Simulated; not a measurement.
**Whose spectrum is this?**

Method: r2SCAN, independent particles, without spin-orbit coupling, line width 0.1 eV (Gaussian); metals get a typed carrier damping. The response is along the first axis of the cell.

| E (eV) | Im ε |
| --- | --- |
| 0.00 | 0.00 |
| 0.25 | 0.00 |
| 0.50 | 0.00 |
| 0.75 | 0.00 |
| 1.00 | 0.00 |
| 1.25 | 0.00 |
| 1.50 | 0.00 |
| 1.75 | 0.00 |
| 2.00 | 0.00 |
| 2.25 | 0.00 |
| 2.50 | 0.00 |
| 2.75 | 0.00 |
| 3.00 | 0.00 |
| 3.25 | 0.00 |
| 3.50 | 0.00 |
| 3.75 | 0.00 |
| 4.00 | 0.00 |
| 4.25 | 0.00 |
| 4.50 | 0.00 |
| 4.75 | 0.02 |
| 5.00 | 0.71 |
| 5.25 | 2.28 |
| 5.50 | 3.44 |
| 5.75 | 3.98 |
| 6.00 | 2.91 |
| 6.25 | 3.15 |
| 6.50 | 3.09 |
| 6.75 | 3.64 |
| 7.00 | 4.88 |
| 7.25 | 5.20 |
| 7.50 | 5.32 |
| 7.75 | 5.80 |
| 8.00 | 7.92 |
| 8.25 | 8.75 |
| 8.50 | 8.85 |
| 8.75 | 8.68 |
| 9.00 | 9.26 |
| 9.25 | 9.49 |
| 9.50 | 8.86 |
| 9.75 | 10.03 |
| 10.00 | 6.78 |
| 10.25 | 5.16 |
| 10.50 | 4.44 |
| 10.75 | 3.82 |
| 11.00 | 3.65 |

To which candidate does it belong?
A. HfB2 (P6/mmm)
B. NaTcO4 (I4_1/a)
C. Al2O3 (R-3c)
D. HfO2 (Fm-3m)

D. HfO2 (Fm-3m): least direct gap 4.21 eV, ε∞ = 4.98 along the first axis, strongest peak along the first axis at 9.67 eV. The others: HfB2 (P6/mmm), a metal, with a Drude term, main peak of the conductivity above 1 eV at 9.34 eV; NaTcO4 (I4_1/a), least direct gap 3.16 eV, ε∞ = 4.76 along the first axis, strongest peak along the first axis at 4.04 eV; Al2O3 (R-3c), least direct gap 7.11 eV, ε∞ = 3.06 along the first axis.

Wall times in the study that this comes from, which may hold more runs than are used here, on shared hosts:

| run | level | formula | atoms | k-mesh | cutoff | dense mesh | hardware | wall time |
| --- | --- | --- | --- | --- | --- | --- | --- | --- |
| SCF and bands | PBE | HfO2 | 3 | 8×8×8 | 420 eV | – | 4 threads of Arm Neoverse V1 | 0.88 s |
| SCF and optical response | r2SCAN | HfO2 | 3 | 8×8×8 | 500 eV | 10×10×10 | 4 threads of Arm Neoverse V1 | 16 s |
| SCF and bands | PBE | HfB2 | 3 | 8×8×7 | 420 eV | – | 4 threads of Arm Neoverse V1 | 0.94 s |
| SCF and optical response | r2SCAN | HfB2 | 3 | 11×11×9 | 500 eV | 12×12×10 | 4 threads of Arm Neoverse V1 | 93 s |
| SCF and bands | PBE | NaTcO4 | 12 | 6×6×6 | 500 eV | – | 4 threads of AMD EPYC 7R13 (Zen 3) | 16 s |
| SCF and optical response | r2SCAN | NaTcO4 | 12 | 6×6×6 | 500 eV | 6×6×6 | 4 threads of AMD EPYC 7R13 (Zen 3) | 2.3 min |
| SCF and bands | PBE | Al2O3 | 10 | 6×6×6 | 420 eV | – | 8 threads of Arm Neoverse V2 | 1.5 s |
| SCF and optical response | r2SCAN | Al2O3 | 10 | 6×6×6 | 500 eV | 6×6×6 | 8 threads of Arm Neoverse V2 | 17 s |
